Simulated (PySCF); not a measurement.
Gas-phase reaction: SiOF₂ + H₂O = SiF₂(OH)₂

Computed with PySCF and rigid-rotor harmonic-oscillator thermochemistry at 1 bar. † marks an energy on the PBE0/def2-TZVP geometry and frequencies; other levels use their own. CCSD(T) freezes the core. 6-31G* has spherical d functions here. All species are closed-shell singlets. B3LYP is the form with VWN-RPA correlation. No R ln 2 is added for the mirror-image form of SiF₂(OH)₂. SiOF₂, SiF₂(OH)₂: computed as isolated molecules; such fragments, hydroxides, amides, oligomers or adducts are transient or little studied in the gas. CCSD(T) isn't extrapolated to the basis-set limit; its ΔH°(298 K) is -336.0 kJ in def2-SVP and -338.5 kJ in def2-TZVPP. The harmonic model lacks anharmonicity and excited electronic states, which grow with temperature; levels with a mode under 35 cm⁻¹ are left out. Internal rotation in SiF₂(OH)₂ is treated as a harmonic vibration of one conformer, which makes the entropy rough.

ΔH° and ΔS° at 298 K: B3LYP/6-31G* -334 kJ, -140 J/K; CCSD(T)/def2-SVP† -336 kJ, -141 J/K; CCSD(T)/def2-TZVPP† -338 kJ, -141 J/K.

Question: With the heat capacities included, give log10 K (1 bar) at 600, 800, 1400, 2000, 2500 K from B3LYP/6-31G*, CCSD(T)/def2-SVP†, CCSD(T)/def2-TZVPP†.

Answer: 
```json
[
 {"T (K)": "600", "B3LYP/6-31G*": "21.8", "CCSD(T)/def2-SVP†": "22.0", "CCSD(T)/def2-TZVPP†": "22.2"},
 {"T (K)": "800", "B3LYP/6-31G*": "14.7", "CCSD(T)/def2-SVP†": "14.8", "CCSD(T)/def2-TZVPP†": "15.0"},
 {"T (K)": "1400", "B3LYP/6-31G*": "5.6", "CCSD(T)/def2-SVP†": "5.7", "CCSD(T)/def2-TZVPP†": "5.8"},
 {"T (K)": "2000", "B3LYP/6-31G*": "2.1", "CCSD(T)/def2-SVP†": "2.2", "CCSD(T)/def2-TZVPP†": "2.2"},
 {"T (K)": "2500", "B3LYP/6-31G*": "0.5", "CCSD(T)/def2-SVP†": "0.6", "CCSD(T)/def2-TZVPP†": "0.6"}
]
```
